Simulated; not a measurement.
# Cost against accuracy in the optics of SnS2 (model structure)

Aim: to see which settings the spectrum of SnS2 (model structure) depends on, and what each costs. The structure is a model built here, which may or may not match a known phase.

Calculated with an electronic-structure code; DFT, PBE, plane-wave PAW, default files, scalar-relativistic, independent-particle optical response without local fields.

In doubt: masses and optical values from hybrid runs of this build are listed as unsure, which bears on optical spectra.

### 1. The starting structure

The cell holds 3 atoms: 1 Sn and 2 S. Its edges and angles: a = 3.250 Å, b = 3.250 Å, c = 29.124 Å, α = 90.0°, β = 90.0°, γ = 60.0°. All Ti replaced by Sn in a single layer of TiS2. Vacuum lies along c. The height across the vacuum is the one that the program set for its solve, not the one typed.

### 2. Relaxation

The structure was built or cut out here, so it is relaxed before any spectrum is computed.

This step: DFT, PBE, plane-wave PAW, default files, scalar-relativistic, relaxation.

Input file input.yaml:

```yaml
crystal:
  lattice:
    - [3.24957905, 0.0, 0.0]
    - [1.62491352, 2.81414642, 0.0]
    - [0.0, 0.0, 18.80506101]
  atoms:
    - { symbol: Sn, position: [0.0, 0.0, 0.5000806] }
    - { symbol: S, position: [0.33278501, 0.33278501, 0.57077285] }
    - { symbol: S, position: [0.66604039, 0.66604039, 0.42922715] }
  periodic: [true, true, false]
kpoints:
  mp_grid: { grid: [9, 9, 1] }
scf:
  occupations: { method: fermi_dirac, width: 0.05 }
hamiltonian:
  xc: pbe
  pseudopotentials: { kind: paw }
output:
  forces: true
  stress: true
relax:
  f_tol: 0.02
  max_steps: 50
  cell: {}
```

Started as:

```console
$ dft run input.yaml --threads 4 --pin off --max-ram 8192MiB --backend cpu --events-out ev --progress --plain --runs-dir out
```

Numbers of over 12 decimals in the logs are rounded to 6 here.

The program printed:

```text
[...]
F+E_penalty+E_count = -7829.47773471 eV   max|allowed force component| = 1.929e-2 eV/Å   (the final SCF, on the basis selected at the relaxed cell)
  cell:  # Å, volume = 345.6637 Å³
    - [3.702026, -8.020814376179327e-5, 0]
    - [1.851085, 3.206007, 0]
    - [0, 0, 29.123551]
  atoms:
    - { symbol: Sn, position: [-0.000391116, -0.000391116, 0.322867] }
    - { symbol: S, position: [0.332941, 0.332941, 0.373558] }
    - { symbol: S, position: [0.666276, 0.666276, 0.272177] }
[key lines of the parts left out:]
SCF converged after 7 iterations
Free energy (F): -7829.477735 eV
Fermi energy:    -6.004321 eV
P = ½ c Tr σ = 0.0163 N/m
```

Run time: 18 s. Hardware: 4 threads of Intel Xeon 6975P-C (Granite Rapids), shared host; peak memory 0.63 GiB.

With the open boundary the program solves in a cell lengthened to 29.1 Å along the normal; volumes below are of that cell.

Step by step:

```tsv
step	energy less that of the first step (eV)	largest force component (eV/Å)	volume (Å³)
1	0.0000	6.0839	266.33
2	-2.0260	1.2493	278.77
3	-2.6985	0.6730	306.31
4	-2.9567	0.1693	332.90
5	-2.9781	0.0312	342.55
6	-2.9786	0.0027	344.67
7*	-2.9905	0.0099	344.67
8	-2.9905	0.0194	345.66
9*	-2.9906	0.0193	345.66
```

Relaxation steps marked * repeat the geometry before them on a plane-wave basis chosen anew for their cell, so energy and pressure can jump there.

Forces are held to the 2 operations that the run works with; a distortion that breaks them can't arise in this run.

```tsv
cell as run	before	after	change
a (Å)	3.250	3.702	+13.9 %
b (Å)	3.250	3.702	+13.9 %
```

The atoms that moved most (Å, along periodic axes as changes of fractional coordinates times the final cell, across vacuum about the mean position):

```tsv
atom	dx	dy	dz	length
S2	0.001	0.000	0.146	0.146
S3	0.001	0.001	-0.145	0.145
```

The relaxed structure:

```
Sn S
1.0
     3.70203   -0.00008    0.00000
     1.85108    3.20601    0.00000
     0.00000    0.00000   29.12355
Sn S
1 2
Direct
  0.99961 0.99961 0.32287
  0.33294 0.33294 0.37356
  0.66628 0.66628 0.27218
```

The relaxation ends with a largest force component of 0.019 eV/Å.

### 3. Spectrum

With the density converged, the vertical transitions are summed over the zone.

This step: DFT, PBE, plane-wave PAW, default files, scalar-relativistic, independent-particle optical response without local fields.

Input file input.yaml:

```yaml
crystal:
  lattice:
    - [3.7020261613, -8.02081e-05, 0.0]
    - [1.8510848793, 3.2060072481, 0.0]
    - [0.0, 0.0, 17.95]
  atoms:
    - { symbol: Sn, position: [-0.0003911158, -0.0003911158, 0.4999997826] }
    - { symbol: S, position: [0.3329409938, 0.3329409938, 0.5822444029] }
    - { symbol: S, position: [0.6662755221, 0.6662755221, 0.4177555971] }
kpoints:
  mp_grid: { grid: [8, 8, 1] }
scf:
  occupations: { method: fixed }
hamiltonian:
  xc: pbe
  pseudopotentials: { kind: paw }
output:
  optics:
    e_range: [0, 10]
    de: 0.05
    sigma: 0.1
    nscf_kmesh: { grid: [15, 15, 1] }
    bands: { spectra_wanted_up_to: 10 }
```

The program printed:

```text
[...]
Crystal: 3 atoms, lattice volume = 213.046 Å³
Basis set: ecut = 420 eV, 4175 PW (Γ)
Bands: 17, of which v1, the nominal top of the filled ones, is band 13 counted from 1 (12 counted from 0)
[...]
k-points: 10 of 64
[...]
SCF 1 converged in 9 iterations: F = -7829.477344 eV  dr2 = 3.68e-12
[...]
SCF converged after 9 iterations
Free energy (F): -7829.477344 eV
[...]
Fermi energy:    -2.642073 eV
[...]
(head of the table of spectra)
# eps_inf(xx yy zz) = 3.569522 3.569522 2.873724
# eps_inf_bands = all
# eps_inf_summed_bands(xx yy zz) = 3.529528 3.529528 2.832846
# eps_inf_completed(xx yy zz) = 3.569522 3.569522 2.873724
# k_sum = mesh_cells
# eps2_relative_error = 0.0007
# eps_inf_relative_error = 0.0040
# f_sum_n_eff(xx yy zz) = 14.518176 14.518176 14.456093 of n_electrons = 26.000000
# f_sum_n_eff_momentum_only(xx yy zz) = 16.040884 16.040884 15.979080
# n_bands = 34
# n_bands_set_by = photon_energy
# valid_up_to_ev = 14.126107
# evaluated_top_ev = 37.150000
# all_electron_strengths = true
# band_completion = completed
# lanczos_steps = 9
# wanted_up_to_ev = 10.000000
# change_inside_cells = 0.0006 (estimated)
```

Run time: 7.5 s. Hardware: 4 threads; peak memory 0.88 GiB; 27 s of CPU time.

This step gave:

* static polarisability along x: 3.670 Å
* onset (0.5 % absorbance, or the direct gap if higher): 2.080 eV
* strongest absorbance peak: 5.095 eV
* peak absorbance: 25.62 %
* least direct gap on the mesh: 1.827 eV
* bands summed: 34
* spectra valid up to: 14.13 eV
* program's estimate of the k-sum error in Im epsilon: 0.07 %
* electrons in the f-sum: 14.52

The absorbance of the free sheet, E ∥ x or y has structure finer than the step of the table below, so its rows give means over 0.25 eV, whole bins alone (the curve runs from 0 to 10 eV). Peaks (eV: height): 3.950: 22.1, 5.100: 25.6, 6.450: 17.2, 8.900: 14.0.

The absorbance of the free sheet, E ∥ x or y by photon energy; means over each step:

photon energy (eV), absorbance of the free sheet, E ∥ x or y (%) and a bar:
```
     1.50        0.0 
     1.75        0.0 
     2.00        0.3 
     2.25        0.8 #
     2.50        1.2 ##
     2.75        2.6 ####
     3.00        4.5 #######
     3.25        5.3 ########
     3.50        4.6 #######
     3.75       11.3 #################
     4.00       19.8 #############################
     4.25       12.9 ###################
     4.50       11.8 #################
     4.75       12.8 ###################
     5.00       20.2 ##############################
     5.25       20.4 ##############################
     5.50       17.3 #########################
     5.75       15.7 #######################
     6.00       13.0 ###################
     6.25       13.4 ####################
     6.50       16.7 #########################
     6.75       15.4 #######################
     7.00       14.1 #####################
     7.25        8.7 #############
     7.50        7.2 ###########
     7.75        5.9 #########
     8.00        5.7 ########
     8.25        6.6 ##########
     8.50        8.2 ############
     8.75       11.6 #################
     9.00       12.6 ###################
     9.25       10.4 ###############
     9.50        8.9 #############
     9.75        8.6 #############
```

### 4. PBE on a coarse mesh, 7×7×1

A hybrid is affordable only on a coarse mesh and without interpolation, so the base functional is run as a yardstick in that way too.

input.yaml, the sections that differ from step 3:

```yaml
kpoints:
  mp_grid: { grid: [5, 5, 1] }
scf:
  occupations: { method: fixed }
  n_extra_bands: 16
output:
  optics:
    e_range: [0, 10]
    de: 0.05
    sigma: 0.15
    nscf_kmesh: { grid: [7, 7, 1] }
    kdotp_interpolation: "off"
    bands: scf
# crystal, hamiltonian: as in step 3
```

The program printed:

```text
[...]
Crystal: 3 atoms, lattice volume = 213.046 Å³
Basis set: ecut = 420 eV, 4175 PW (Γ)
Bands: 29, of which v1, the nominal top of the filled ones, is band 13 counted from 1 (12 counted from 0)
[...]
k-points: 5 of 25
[...]
SCF 1 converged in 11 iterations: F = -7829.459423 eV  dr2 = 9.86e-14
[...]
SCF converged after 11 iterations
Free energy (F): -7829.459423 eV
[...]
Fermi energy:    -2.647605 eV
[...]
(head of the table of spectra)
# eps_inf(xx yy zz) = 3.595431 3.595431 2.816190
# eps_inf_bands = summed_by_request
# eps_inf_summed_bands(xx yy zz) = 3.595431 3.595431 2.816190
# k_sum = mesh_points (output.optics.kdotp_interpolation: off)
# eps_inf_relative_error = 0.0373
# f_sum_n_eff(xx yy zz) = 13.918327 13.918327 13.633217 of n_electrons = 26.000000
# f_sum_n_eff_momentum_only(xx yy zz) = 15.248691 15.248691 14.937494
# n_bands = 29
# valid_up_to_ev = 12.001960
# evaluated_top_ev = 34.850000
# all_electron_strengths = true
```

Wall time 1.8 s (4 threads); peak memory 0.44 GiB.

This step gave:

| Quantity | Value |
| --- | --- |
| static polarisability along x | 3.707 Å |
| least direct gap on the mesh | 1.884 eV |
| bands summed | 29 |
| spectra valid up to | 12.00 eV |
| electrons in the f-sum | 13.92 |

The sum runs over mesh points 0.28 Å⁻¹ apart with no interpolation, so peaks are partly noise of the mesh and static values carry its error.

The absorbance of the free sheet has structure finer than the step of the table below, so its rows give means over 0.25 eV, whole bins alone (the curve runs from 0 to 10 eV). Peaks (eV: height): base run 3.950: 22.1, 5.100: 25.6, 6.450: 17.2, 8.900: 14.0; PBE on a coarse mesh, 7×7×1 2.800: 7.92, 3.850: 26.4, 4.550: 18.0, 5.050: 31.1, 6.300: 24.8, 9.000: 17.8, 9.800: 12.9.

The runs together. Table of absorbance of the free sheet by photon energy; means over each step:

```tsv
photon energy (eV)	base run (%)	PBE on a coarse mesh, 7×7×1 (%)
1.25	0	0
1.50	3.0e-5	0.00320
1.75	0.0306	0.176
2.00	0.335	0.357
2.25	0.773	0.463
2.50	1.24	1.48
2.75	2.59	6.24
3.00	4.51	3.01
3.25	5.27	1.66
3.50	4.60	4.14
3.75	11.3	19.6
4.00	19.8	19.0
4.25	12.9	7.69
4.50	11.8	14.8
4.75	12.8	8.92
5.00	20.2	25.7
5.25	20.4	14.9
5.50	17.3	10.6
5.75	15.7	9.87
6.00	13.0	15.3
6.25	13.4	22.0
6.50	16.7	15.9
6.75	15.4	15.1
7.00	14.1	13.4
7.25	8.70	8.99
7.50	7.18	8.17
7.75	5.94	3.98
8.00	5.68	6.14
8.25	6.56	6.95
8.50	8.16	5.81
8.75	11.6	10.1
9.00	12.6	16.4
9.25	10.4	10.5
9.50	8.86	5.74
9.75	8.63	11.5
```

The static polarisability goes from 3.67 to 3.71 Å and the least direct gap goes from 1.83 to 1.88 eV, in 25 % of the base run's time. The lines are 0.15 eV wide here and 0.1 eV there, which moves peaks by itself.

### 5. Hybrid HSE06

With a share of exact exchange the empty bands move up; the electron-hole attraction is still left out at this level.

This step: DFT, HSE06, plane-wave PAW, default files, scalar-relativistic, independent-particle optical response without local fields.

Changes to input.yaml since step 4:

```diff
@@ -15,3 +15,3 @@
 hamiltonian:
-  xc: pbe
+  xc: hse06
   pseudopotentials: { kind: paw }
@@ -22,4 +22,3 @@
     sigma: 0.15
-    nscf_kmesh: { grid: [7, 7, 1] }
-    kdotp_interpolation: "off"
+    nscf_kmesh: { grid: [9, 9, 1] }
     bands: scf
```

The program printed:

```text
[...]
Crystal: 3 atoms, lattice volume = 213.046 Å³
Basis set: ecut = 420 eV, 4175 PW (Γ)
Bands: 29, of which v1, the nominal top of the filled ones, is band 13 counted from 1 (12 counted from 0)
[...]
k-points: 5 of 25
[...]
SCF 3 converged in 6 iterations: F = -7834.655350 eV  dr2 = 4.87e-12
[...]
SCF 4 converged in 3 iterations: F = -7834.655350 eV  dr2 = 4.39e-12
[...]
Free energy (F): -7834.655350 eV
[...]
Fermi energy:    -3.262876 eV
[...]
(head of the table of spectra)
# eps_inf(xx yy zz) = 2.888231 2.888231 2.433362
# eps_inf_bands = summed_by_request
# eps_inf_summed_bands(xx yy zz) = 2.888231 2.888231 2.433362
# k_sum = mesh_points (a hybrid's exchange is known at the k-points alone)
# f_sum_n_eff(xx yy zz) = 15.401266 15.401266 15.053486 of n_electrons = 26.000000
# f_sum_n_eff_momentum_only(xx yy zz) = 13.062744 13.062744 12.842301
# n_bands = 29
# valid_up_to_ev = 10.047504
# evaluated_top_ev = 38.000000
# all_electron_strengths = true
```

The job ended after 6.8 min (4 threads; peak memory 1.8 GiB).

Read-outs, printed or worked out from the files:

| Property | Result |
| --- | --- |
| static polarisability along x | 2.697 Å |
| least direct gap on the mesh | 2.703 eV |
| spectra valid up to | 10.05 eV |
| electrons in the f-sum | 15.40 |

The sum runs over mesh points 0.22 Å⁻¹ apart with no interpolation, so peaks are partly noise of the mesh and static values carry its error.

The absorbance of the free sheet has structure finer than the step of the table below, so its rows give means over 0.5 eV, whole bins alone (the curve runs from 0 to 10 eV). Peaks (eV: height): yardstick 2.80: 7.92, 3.85: 26.4, 4.55: 18.0, 5.05: 31.1, 6.30: 24.8, 9.00: 17.8, 9.80: 12.9; hybrid HSE06 3.75: 5.22, 5.10: 20.2, 6.05: 26.2, 6.95: 24.8, 7.80: 16.1, 9.80: 11.6.

The runs together. The absorbance of the free sheet by photon energy; means over each step:

```tsv
photon energy (eV)	yardstick (%)	hybrid HSE06 (%)
1.0	0	0
1.5	0.0189	0
2.0	0.318	0
2.5	2.20	0.0435
3.0	3.70	0.442
3.5	6.14	2.16
4.0	17.7	2.74
4.5	11.6	8.02
5.0	19.9	17.6
5.5	9.86	9.91
6.0	15.5	22.2
6.5	17.8	13.4
7.0	12.8	20.5
7.5	7.28	14.3
8.0	5.77	15.4
8.5	6.52	10.4
9.0	14.3	7.47
9.5	7.63	8.22
```

Against “PBE on a coarse mesh, 7×7×1”: The static polarisability goes from 3.71 to 2.70 Å and the least direct gap goes from 1.88 to 2.70 eV, at 222 times that run's time.

### 6. Spin-orbit coupling

Spin-orbit coupling splits p, d and f bands, most on heavy atoms, and doubles the states to solve for.

This step: DFT, PBE, plane-wave PAW, default files, with spin-orbit coupling, independent-particle optical response without local fields.

Changes to input.yaml since step 5:

```diff
@@ -10,9 +10,11 @@
 kpoints:
-  mp_grid: { grid: [5, 5, 1] }
+  mp_grid: { grid: [8, 8, 1] }
 scf:
   occupations: { method: fixed }
-  n_extra_bands: 16
 hamiltonian:
-  xc: hse06
-  pseudopotentials: { kind: paw }
+  xc: pbe
+  pseudopotentials: { kind: paw_fr }
+magnetization:
+  noncollinear: true
+  spin_orbit: true
 output:
@@ -21,4 +23,4 @@
     de: 0.05
-    sigma: 0.15
-    nscf_kmesh: { grid: [9, 9, 1] }
-    bands: scf
+    sigma: 0.1
+    nscf_kmesh: { grid: [15, 15, 1] }
+    bands: { spectra_wanted_up_to: 10 }
```

The program printed:

```text
[...]
Crystal: 3 atoms, lattice volume = 213.046 Å³
Basis set: ecut = 420 eV, 4175 PW (Γ)
Bands: 34, of which v1, the nominal top of the filled ones, is band 26 counted from 1 (25 counted from 0)
[...]
k-points: 10 of 64
[...]
SCF 1 converged in 10 iterations: F = -7831.624881 eV  dr2 = 7.16e-12
[...]
SCF converged after 10 iterations
Magnetization: |M| = 0.0000 μB,  M = (+0.0000, +0.0000, +0.0000) μB
[...]
Free energy (F): -7831.624881 eV
[...]
Fermi energy:    -2.640063 eV
[...]
(head of the table of spectra)
# eps_inf(xx yy zz) = 3.573170 3.573170 2.875025
# eps_inf_bands = all
# eps_inf_summed_bands(xx yy zz) = 3.531745 3.531745 2.832413
# eps_inf_completed(xx yy zz) = 3.573170 3.573170 2.875025
# k_sum = mesh_cells
# eps2_relative_error = 0.0017
# eps_inf_relative_error = 0.0041
# f_sum_n_eff(xx yy zz) = 14.428087 14.428087 14.347144 of n_electrons = 26.000000
# f_sum_n_eff_momentum_only(xx yy zz) = 15.934691 15.934691 15.847483
# n_bands = 66
# n_bands_set_by = photon_energy
# valid_up_to_ev = 13.527844
# evaluated_top_ev = 37.600000
# all_electron_strengths = true
# band_completion = completed
# lanczos_steps = 9
# wanted_up_to_ev = 10.000000
# change_inside_cells = 0.0006 (estimated)
```

Run time: 52 s. Hardware: 4 threads; peak memory 1.5 GiB; 3.3 min of CPU time.

Numbers from this step:

| Property | Result |
| --- | --- |
| static polarisability along x | 3.676 Å |
| onset (0.5 % absorbance, or the direct gap if higher) | 2.083 eV |
| strongest absorbance peak | 5.070 eV |
| peak absorbance | 25.39 % |
| least direct gap on the mesh | 1.829 eV |
| bands summed | 66 |
| spectra valid up to | 13.53 eV |
| program's estimate of the k-sum error in Im epsilon | 0.17 % |
| electrons in the f-sum | 14.43 |

The absorbance of the free sheet has structure finer than the step of the table below, so its rows give means over 0.5 eV, whole bins alone (the curve runs from 0 to 10 eV). Peaks (eV: height): base run 3.95: 22.1, 5.10: 25.6, 6.45: 17.2, 8.90: 14.0; spin-orbit coupling 3.95: 22.2, 5.05: 25.2, 6.65: 17.5, 7.05: 14.6, 8.90: 13.7.

The runs together. Table of absorbance of the free sheet by photon energy; means over each step:

```tsv
photon energy (eV)	base run (%)	spin-orbit coupling (%)
1.5	9.7e-4	9.4e-4
2.0	0.355	0.353
2.5	1.30	1.36
3.0	4.32	4.24
3.5	5.47	5.60
4.0	17.2	17.1
4.5	12.1	12.4
5.0	18.9	19.2
5.5	17.4	16.6
6.0	13.3	13.5
6.5	16.1	16.2
7.0	13.0	12.4
7.5	7.10	7.35
8.0	5.82	5.94
8.5	8.40	8.33
9.0	12.2	12.1
9.5	9.07	9.14
```

The static polarisability hardly moves (3.670 to 3.676 Å), the least direct gap stays at 1.83 eV, the onset stays at 2.08 eV and the strongest peak goes from 5.10 to 5.07 eV, at 7.0 times the base run's time.

(Continued in part 2 of 2.)

[Logs are printed without paths, hosts, clocks, repeated set-up lines and the standing remarks that a program may print on its own settings, such as how far it seeks lower states.]

[Hosts, paths, dates, database ids (printed as entryN), source tags and the programs' standing remarks are cut or masked in the printed files.]
